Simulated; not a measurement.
# Photoemission of amorphous SiCO, part 6 of 7

Aim: make a small model of amorphous SiCO and see how disorder spreads its core levels and valence spectrum.

DFT, LDA, plane-wave PAW, default files, scalar-relativistic.

So far. Step 5 (Dynamics at 300 K): Beyond half the shortest lattice vector, 4.2 Å, g(r) counts periodic images.

### 7. Valence states

First the ground state, then the DOS by atom and shell, which the cross sections turn into spectra.

Contents of input.yaml:

```yaml
crystal:
  lattice:
    - [8.400328157, 0.0, 0.0]
    - [0.0, 8.400328157, 0.0]
    - [0.0, 0.0, 8.400328157]
  atoms:
    - { symbol: Si, position: [0.3704834498, 0.3596664622, 0.2448592702] }
    - { symbol: Si, position: [0.4277987739, 0.999192626, 0.4335797413] }
    - { symbol: Si, position: [0.6239676288, 0.4303253403, 0.7262080883] }
    - { symbol: Si, position: [0.2060984942, 0.0727289048, 0.7776653857] }
    - { symbol: Si, position: [0.8196236305, -0.098004892, 0.258129619] }
    - { symbol: Si, position: [0.0664496373, 0.073348738, 0.5135993724] }
    - { symbol: Si, position: [0.5998035499, 0.4910000244, 0.0208915792] }
    - { symbol: Si, position: [0.9236217929, 0.4858712898, 0.5567659308] }
    - { symbol: Si, position: [0.443984824, 0.1477122341, 0.9192912113] }
    - { symbol: Si, position: [0.6031792326, 0.891990428, 0.9523553396] }
    - { symbol: Si, position: [0.5391111098, 0.7694438552, 0.5801304012] }
    - { symbol: Si, position: [0.8097031738, 0.7538166817, 0.5084187846] }
    - { symbol: Si, position: [0.2662856512, 0.8025795535, 0.8111861596] }
    - { symbol: Si, position: [0.8680256996, 0.7126863158, 0.0631428077] }
    - { symbol: O, position: [0.4747952362, 0.5966485857, 0.4986708436] }
    - { symbol: O, position: [0.1820752842, 0.7528161434, -0.0169938082] }
    - { symbol: O, position: [0.1700067938, 0.7053012736, 0.6718166961] }
    - { symbol: O, position: [0.2380268885, 1.0364095781, 0.4200434386] }
    - { symbol: O, position: [0.1659693835, 0.1643537665, 0.101844143] }
    - { symbol: O, position: [0.9449906268, 0.0783677375, 0.99082157] }
    - { symbol: O, position: [0.0957152183, 0.5034871241, -0.0540726952] }
    - { symbol: O, position: [0.7739359776, 0.5447788589, 1.0887252892] }
    - { symbol: O, position: [0.4806165646, 0.4997192613, 0.1708312025] }
    - { symbol: O, position: [0.7823304112, 0.814131007, 0.9154364268] }
    - { symbol: O, position: [0.5157547442, 0.1665182686, 0.4912586601] }
    - { symbol: O, position: [0.8188771484, 0.4229446944, 0.7056856557] }
    - { symbol: O, position: [0.4776906811, 0.9631609614, 0.2451019208] }
    - { symbol: O, position: [-0.1228686662, 0.2528267177, 0.3184547842] }
    - { symbol: C, position: [0.5685389015, 0.3167471589, 0.8961051719] }
    - { symbol: C, position: [0.5522707699, 0.6026426632, 0.8413609687] }
    - { symbol: C, position: [0.4842762992, 0.7554870327, 0.8045227624] }
    - { symbol: C, position: [0.9110325494, -0.0674054369, 0.4553424515] }
    - { symbol: C, position: [0.6119300413, 0.9112300854, 0.1780672139] }
    - { symbol: C, position: [-0.0460999296, 0.2826961259, 0.4345210127] }
    - { symbol: C, position: [0.4770491564, 0.3167354887, 0.4378808538] }
    - { symbol: C, position: [0.0705520232, 0.6363585811, -0.008134214] }
    - { symbol: C, position: [0.0841243599, 0.1045300414, -0.0284824469] }
    - { symbol: C, position: [0.5196968293, 0.4423197028, 0.5317821766] }
    - { symbol: C, position: [0.1736040353, 0.5472539313, 0.437715897] }
    - { symbol: C, position: [0.3208036408, 0.2031050203, 0.0936687557] }
    - { symbol: C, position: [0.1987727632, 0.4646437237, 0.3173275347] }
    - { symbol: C, position: [0.1153643091, 0.5874393059, 0.5839723019] }
kpoints:
  mp_grid: { grid: [2, 2, 2] }
scf:
  occupations: { method: fermi_dirac, width: 0.03 }
  n_extra_bands: 29
hamiltonian:
  xc: lda
  pseudopotentials: { kind: paw }
output:
  forces: true
  efg: { contact_densities: true }
  dos:
    projected:
      site_lists:
        Si: [0, 1, 2, 3, 4, 5, 6, 7, 8, 9, 10, 11, 12, 13]
        O: [14, 15, 16, 17, 18, 19, 20, 21, 22, 23, 24, 25, 26, 27]
        C: [28, 29, 30, 31, 32, 33, 34, 35, 36, 37, 38, 39, 40, 41]
    de: 0.05
    e_range: [-30, 12]
    method: { smearing: { sigma: 0.15, scheme: gaussian } }
```

Run with:

```console
> dft run input.yaml --threads 8 --pin off --max-ram 40960MiB --backend cuda --events-out ev --progress --plain --runs-dir out
```

Numbers of over 12 decimals in the logs are rounded to 6 here.

The program printed:

```text
[...]
Crystal: 42 atoms, lattice volume = 592.773 Å³
Basis set: ecut = 420 eV, 11633 PW (Γ)
Bands: 127, of which v1, the nominal top of the filled ones, is band 98 counted from 1 (97 counted from 0)
Symmetry: 1 space group operations
[...]
k-points: 8
[...]
SCF iter   1: F=—  HF=-19679.603810 eV  |F-HF|=—  |Δ(HF+E_count)|=         —  Δρ=1.21e-2  dr2=1.18e0  ethr=1.77e-3  ⟨swp⟩=7.9  Hψ=5187  notcnv=0  defer=111
[...]
SCF iter   6: F=—  HF=-19679.338411 eV  |F-HF|=—  |Δ(HF+E_count)|=   2.86e-4  Δρ=2.36e-4  dr2=3.49e-4  ethr=5.53e-7  ⟨swp⟩=2.0  Hψ=1624  notcnv=0  defer=163
[...]
SCF iter  11: F=—  HF=-19679.338285 eV  |F-HF|=—  |Δ(HF+E_count)|=   2.75e-7  Δρ=8.48e-6  dr2=5.06e-7  ethr=1.04e-9  ⟨swp⟩=2.1  Hψ=1505  notcnv=0  defer=163
[...]
SCF iter  13: F=-19679.338285 eV  HF=-19679.338285 eV  |F-HF|=1.53e-8  |Δ(HF+E_count)|=   1.61e-8  Δρ=1.75e-6  dr2=2.03e-8  ethr=5.10e-11  ⟨swp⟩=14.0  Hψ=5599  notcnv=0
SCF 1 converged in 13 iterations: F = -19679.338285 eV  dr2 = 2.03e-8
[...]
SCF converged after 13 iterations
Free energy (F): -19679.338285 eV
[...]
```

It took 3.3 s on 1 × NVIDIA GB200 with 8 threads of Arm Neoverse V2, shared host; peak memory 1.4 GiB; 10 s of CPU time.

A gap read on the k-mesh alone can miss the band edges.

This step gave:

| Item | Value |
| --- | --- |
| gap on the k-mesh | 0.07647 eV |
| zero of energy | valence-band maximum |
| share of occupied states in no projected shell | 0.0112 of the occupied states in the window |

The DOS has structure finer than the step of the table below, so its rows give means over 1 eV, whole bins alone (the curve runs from -25.6 to 5.07 eV). Peaks (eV: height): total -7.4: 20.7, -6.9: 20.8, -4.6: 23.7, -3.9: 20.4; O 2p -7.4: 10.4, -5.9: 9.52, -4.6: 14.8, -2.3: 5.77; C 2p -6.8: 5.70, -6.1: 5.71, -3.0: 5.44, 0.1: 5.12; Si 3p -2.4: 4.29, -1.6: 3.83, 2.6: 4.25, 4.5: 6.38; Si 3s -11.1: 2.23, -9.7: 1.98, 4.4: 2.00, 5.0: 2.02.

Table of DOS by E, zero at the valence-band maximum; means over each step; values in states/eV/cell:

```tsv
E (eV)	total	O 2p	C 2p	Si 3p	Si 3s	C 2s	O 2s
-25	0	0	0	0	0	0	0
-24	1.84	0.0949	0.220	0.0452	0.0117	0.384	1.07
-23	4.09	0.210	0.364	0.212	0.154	0.689	2.43
-22	9.33	0.412	1.26	0.476	0.246	1.14	5.73
-21	6.02	0.157	0.665	0.540	0.476	0.0908	4.05
-20	6.59	0.104	0.0569	1.04	0.522	0.0188	4.80
-19	0.131	0.00187	5.7e-4	0.0233	0.00461	1.3e-4	0.0998
-18	0	0	0	0	0	0	0
-17	0	0	0	0	0	0	0
-16	1.98	0.119	0.361	0.120	0.101	1.19	0.0614
-15	2.08	0.0559	0.189	0.368	0.243	1.17	0.0421
-14	3.61	0.879	0.617	0.205	0.360	1.29	0.226
-13	6.85	1.54	0.864	0.830	1.16	2.15	0.222
-12	3.52	0.945	0.552	0.402	0.685	0.793	0.111
-11	7.06	2.36	1.38	0.702	1.35	0.877	0.330
-10	9.12	2.67	2.14	1.07	1.80	1.06	0.297
-9	8.48	2.71	2.18	1.27	1.20	0.703	0.338
-8	13.6	5.95	3.43	2.02	0.924	0.652	0.523
-7	18.4	8.81	4.84	2.51	0.803	0.446	0.811
-6	17.6	8.32	4.65	2.53	0.934	0.528	0.431
-5	17.9	10.6	3.06	2.39	0.801	0.500	0.296
-4	18.0	10.2	3.51	2.43	0.794	0.484	0.237
-3	14.8	5.30	4.61	3.40	0.603	0.431	0.148
-2	11.5	3.75	3.51	3.21	0.428	0.235	0.0951
-1	10.5	2.72	4.10	2.76	0.427	0.165	0.0720
0	6.06	0.898	3.29	1.27	0.214	0.115	0.0442
1	4.35	0.464	1.98	1.21	0.267	0.109	0.0646
2	10.5	1.60	3.60	3.04	0.720	0.360	0.318
3	10.7	0.996	2.74	3.80	1.02	0.480	0.310
4	13.2	0.775	2.33	4.80	1.70	0.843	0.455
```

Sums over each group's atoms; a table of it gives point samples, which can step over narrow peaks. The DOS of the group by E, zero at the valence-band maximum; values in states/eV:

```tsv
E (eV)	O: O 2p	C: C 2p	Si: Si 3p	Si: Si 3s	C: C 2s	O: O 2s
-25	0	0	0	0	0	0
-24	0.0119	0.0276	0.00567	0.00145	0.0482	0.134
-23	0.252	0.236	0.179	0.146	0.731	2.05
-22	0.110	0.255	0.270	0.0907	0.508	2.11
-21	0.176	1.29	0.195	0.138	0.0494	3.59
-20	0.0236	0.0115	0.207	0.111	0.00250	0.939
-19	0	0	9.1e-6	0	0	3.9e-5
-18	0	0	0	0	0	0
-17	0	0	0	0	0	0
-16	0.0946	0.286	0.0951	0.0798	0.945	0.0486
-15	0.126	0.517	1.08	0.702	3.35	0.108
-14	0.185	0.167	0.0489	0.0822	0.386	0.0798
-13	1.12	0.831	0.894	1.28	2.08	0.192
-12	1.45	1.07	0.398	0.910	0.879	0.173
-11	4.23	2.42	1.21	1.98	1.40	0.585
-10	2.63	1.96	1.03	1.68	1.01	0.268
-9	2.22	1.71	1.02	1.00	0.558	0.300
-8	5.15	3.01	1.83	0.769	0.641	0.387
-7	9.09	5.22	2.71	0.915	0.477	0.878
-6	9.38	5.62	2.63	0.923	0.640	0.421
-5	11.0	3.34	2.52	0.886	0.545	0.287
-4	11.0	3.71	2.87	1.06	0.509	0.244
-3	4.82	5.12	3.94	0.626	0.439	0.142
-2	2.29	2.37	1.98	0.259	0.129	0.0573
-1	2.69	3.57	2.78	0.409	0.151	0.0609
0	1.28	4.71	1.77	0.297	0.160	0.0590
1	0.401	2.51	1.16	0.285	0.103	0.0524
2	2.01	4.07	3.26	0.809	0.432	0.346
3	1.03	2.82	3.80	0.968	0.518	0.309
4	0.769	2.34	4.56	1.77	0.815	0.470
5	0.866	2.25	5.71	1.91	1.07	0.476
```

Simulated valence spectra by photon energy, shown to 13 eV, since a deeper line would dwarf them at some energies; the 100 % can be that line's tail at the edge; this run's widths, added to any smearing of the DOS itself: Gaussian 0.2 eV, Lorentzian 0.05 eV. Intensity against binding energy, zero at the valence-band maximum; values in % of the maximum within 13 eV:

```tsv
binding energy (eV)	21.2 eV	150 eV	900 eV	1486.7 eV	5414.7 eV
-1.0	0.317	0.239	0.270	0.242	0.192
-0.5	0.625	0.422	0.470	0.418	0.330
0.0	19.1	9.80	11.0	9.78	7.65
0.5	29.7	16.6	18.4	16.5	13.4
1.0	42.1	30.0	31.8	27.5	20.7
1.5	46.0	35.3	37.1	31.5	22.4
2.0	34.6	27.2	27.6	23.4	16.8
2.5	58.1	48.2	52.5	45.7	34.4
3.0	62.3	49.1	52.3	45.5	34.3
3.5	70.0	58.6	51.9	43.9	32.2
4.0	82.9	80.0	73.4	63.6	50.0
4.5	95.3	95.7	81.7	68.6	50.1
5.0	82.1	81.0	73.7	63.5	48.9
5.5	59.8	58.9	61.1	54.7	44.5
6.0	87.9	76.6	79.5	71.1	57.3
6.5	70.7	62.9	68.3	61.7	50.0
7.0	83.9	78.1	92.4	85.0	69.3
7.5	84.0	82.0	97.6	89.6	72.3
8.0	51.0	49.0	62.9	59.1	50.6
8.5	45.8	44.6	68.8	67.9	62.7
9.0	26.6	28.1	51.8	53.3	52.4
9.5	32.6	33.6	67.8	71.6	73.8
10.0	30.9	34.6	70.8	74.9	77.5
10.5	22.2	26.5	60.1	65.1	69.6
11.0	36.5	45.6	89.7	93.4	93.3
11.5	-	8.43	17.8	18.8	19.2
12.0	-	19.1	40.6	42.6	42.5
12.5	-	22.5	56.7	59.8	59.3
```

Maxima picked by a test of local sharpness, so broad peaks and shoulders can be missing; peaks within 0.45 eV of a curve's cut are left out. Valence peaks, by row, the first 40 of 68 rows:

```tsv
photon energy (eV)	binding energy (eV)	height (% of the maximum within 13 eV)	main shell	its share (%)
21.2	9.759	38.64	C 2p	46.91
21.2	8.409	46.72	O 2p	48.59
21.2	7.409	87.38	O 2p	59.95
21.2	6.909	87.17	O 2p	55.74
21.2	6.009	88.46	O 2p	55.14
21.2	4.609	100	O 2p	73.28
21.2	3.959	84.03	O 2p	67.29
21.2	3.259	70.64	O 2p	49.98
21.2	2.359	60.83	C 2p	50.22
21.2	1.209	51.76	C 2p	60.93
21.2	0.709	40	C 2p	69.96
21.2	0.109	25.77	C 2p	79.33
150	22.46	111	O 2s	82.24
150	21.66	96.6	O 2s	84.57
150	20.46	121.4	O 2s	91.14
150	19.71	45.2	O 2s	93.17
150	11.06	48.38	O 2p	47.45
150	9.759	42.81	O 2p	42.25
150	8.459	44.99	O 2p	54.67
150	7.409	84.88	O 2p	67.22
150	6.909	79.84	O 2p	66.29
150	6.059	77.09	O 2p	68.39
150	4.609	100	O 2p	79.82
150	3.959	80.77	O 2p	76.25
150	3.259	57.52	O 2p	66.86
150	2.359	50.33	O 2p	61.2
900	23.66	140.5	O 2s	87.24
900	23.11	143.6	O 2s	85.03
900	22.46	391.5	O 2s	89.24
900	21.66	339.3	O 2s	92.2
900	20.46	460.7	O 2s	91.94
900	19.71	168.7	O 2s	95.59
900	12.81	93.81	C 2s	43.55
900	11.06	95.84	Si 3s	39.45
900	9.759	86.27	Si 3s	41.68
900	7.409	100	O 2s	41.29
900	6.959	93.09	O 2s	36.69
900	6.159	81.91	O 2p	26.88
900	4.609	85.02	O 2p	40.7
900	3.959	74.51	O 2p	35.84
```

The intensity has structure finer than the step of the table below, so its rows give means over 2 eV, whole bins alone (the curve runs from -25.6 to 1.47 eV). Peaks (eV: height): Si K-beta -20.4: 33.7, -2.6: 99.9; Si K-beta, E along x -20.4: 60.3, -7.3: 79.8, -2.9: 99.4; Si K-beta, E along y -21.7: 18.1, -2.4: 123; Si K-beta, E along z -20.4: 26.1, -12.7: 36.8, -1.4: 88.5; Si L2,3 -20.5: 75.2, -12.8: 87.0, -11.0: 98.2, -9.7: 96.7.

Shapes are the site's partial DOS without matrix elements, which overweights lines from ligand s bands. Table of intensity by emission energy less the core level's binding energy, zero at the valence-band maximum; means over each step; 7 of 13 lines; values in % of the unpolarised maximum:

```tsv
emission energy less the core level's binding energy (eV)	Si K-beta	Si K-beta, E along x	Si K-beta, E along y	Si K-beta, E along z	Si L2,3	O K	O K, E along x
-24	2.58	2.85	1.93	2.96	1.94	0.866	0.896
-22	10.8	8.36	11.0	13.0	9.96	2.27	3.23
-20	19.2	31.4	12.1	14.0	25.1	0.898	0.574
-18	1.79	2.35	1.52	1.50	0.0595	0.153	0.158
-16	5.35	6.56	3.29	6.20	6.11	0.819	0.610
-14	11.3	9.07	8.76	16.1	22.9	7.22	8.66
-12	18.8	14.9	15.6	25.9	55.7	11.6	12.4
-10	29.3	26.2	28.2	33.6	81.7	20.1	26.8
-8	56.5	61.7	57.0	50.7	49.0	48.3	55.6
-6	69.5	68.3	78.1	62.1	45.0	66.7	65.6
-4	74.6	68.2	90.2	65.5	39.0	75.9	58.1
-2	88.7	80.3	103	82.9	25.3	30.6	31.5
0	28.3	22.8	32.7	29.4	8.09	6.91	5.74
```

Sums over each group's atoms; left-over states aren't shared out by site. Site centres, by row:

```tsv
group	element	shell	occupied states	centre of occupied part (eV)	centre up to the window's top (eV)
Si	Si	3s	14.13	-9.617	-6.248
Si	Si	3p	29.15	-6.682	-3.046
O	O	2s	22.44	-18.9	-17.55
O	O	2p	68.38	-6.201	-5.629
C	C	2s	15.04	-12.54	-10.25
C	C	2p	44.08	-6.603	-4.447
```

Recipe: projected DOS times atomic cross section and asymmetry factor (linear light, 0° from the polarisation), occupied states only, Fermi edge at 20 K, a Lorentzian width of 0.05 eV growing by 0 eV per eV of binding energy, and a resolution of 0.2 eV. Curves are cut 10 eV under the photon energy, above any shell that the free atom's threshold puts out of reach, or at the lower edge of the window: 11.2 eV at 21.2 eV, 25.7 eV at 150 eV, 25.7 eV at 900 eV, 25.7 eV at 1486.7 eV and 25.7 eV at 5414.7 eV. Matrix elements of the solid and inelastic losses aren't modelled, nor non-dipole terms, which matter above 3 keV.

Share of each shell in the spectrum's area (%), by photon energy:

```tsv
shell	21.2 eV	150 eV	900 eV	1486.7 eV	5414.7 eV
C 2s	1.8	10.2	13.0	12.6	10.5
C 2p	42.4	6.4	1.0	0.5	0.1
O 2s	0.0	27.0	53.7	56.3	56.1
O 2p	54.0	44.7	10.1	5.8	1.2
Si 3s	0.7	4.7	15.9	20.2	30.6
Si 3p	1.1	7.0	6.2	4.6	1.5
```

The largest force component on a free atom is 0.029 eV/Å, so the atoms are at rest for these settings too.

(Part 6 of 7 ends here.)

[Logs are printed without paths, hosts, clocks, repeated set-up lines and the standing remarks that a program may print on its own settings, such as how far it seeks lower states.]

[Hosts, paths, dates, database ids (printed as entryN), source tags and the programs' standing remarks are cut or masked in the printed files.]

[Maps of the electrostatic potential energy from the program leave out the sawtooth potential of an applied field or a dipole correction, so their vacuum need not be flat; work functions include it.]
